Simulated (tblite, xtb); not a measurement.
H2I2Si (SMILES I[SiH2]I), singlet, geometry from GFN2-xTB. Base run: GFN1-xTB in xtb 6.7.1.

xtb was given this input:
```
$ xtb mol.xyz --gfn 1 --json

# file mol.xyz
5

Si     0.00263397    -1.21615354     0.04590132
I      2.00783398     0.20206692    -0.01564962
I     -2.00869176     0.19398498     0.00070142
H      0.00918848    -1.93604203     1.30014916
H     -0.00060186    -2.02855865    -1.15051312
```

Programs used: tblite, xtb; a row that names a program was run with it.

Variants of this job, named by their change:

```
change                                                         ΔE vs base (kcal/mol)  HOMO-LUMO gap (eV)  dipole (D)  G_solv (kcal/mol)  SCF cycles
-------------------------------------------------------------  ---------------------  ------------------  ----------  -----------------  ----------
base                                                                           0.000                5.84        0.70                  -          10
gbsa = toluene                                                                 -6.40                5.84        0.68              -6.41          10
program = tblite; method = gfn1; option = (--efield, 0,0,0.1)                 -0.143                   -           -                  -           -
alpb = water                                                                   -1.95                5.84        0.70              -1.95          11
acc = 1000                                                                     0.008                5.83        0.67                  -           6
etemp = 3000                                                                  -0.001                5.84        0.70                  -          10
gbsa = chcl3                                                                     [?]                5.83        0.67                [?]           9
alpb = methanol                                                                -5.84                5.84        0.69              -5.84          10
program = tblite; method = gfn1; option = (--alpb, water)                      -1.95                   -           -                  -           -
```

Q: Complete the blanks.

A: 
- gbsa = chcl3, ΔE vs base (kcal/mol): -7.38
- gbsa = chcl3, G_solv (kcal/mol): -7.39

ALPB and GBSA are two models with their own fitted parameters for each solvent, which aren't always the measured dielectric constant.
